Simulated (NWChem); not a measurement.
Isomers of C$_{3}$H$_{3}$F$_{3}$, each optimised at B3LYP/6-31G* with NWChem, gas phase unless a solvent is named. Flexible species stand in one conformer each, which need not be the lowest. Pople sets run with spherical d functions. Relative energies count from the lowest isomer at each level and are electronic, without zero-point energy, on those geometries.

A: F/C=C\C(F)F
B: C=C(F)C(F)F
C: CC(F)=C(F)F
D: C(=C)C(F)(F)F

| quantity | A | B | C | D |
|---|---|---|---|---|
| relative energy, PBE/def2-SVP (kcal/mol) | 13.2 | 13.7 | 15.1 | 0.0 |
| relative energy, B3LYP/def2-SVP (kcal/mol) | 13.4 | 13.8 | 17.4 | 0.0 |
| SMD solvation free energy in toluene, B3LYP/6-31G* (kcal/mol) | -2.4 | -1.7 | -0.8 | -1.4 |
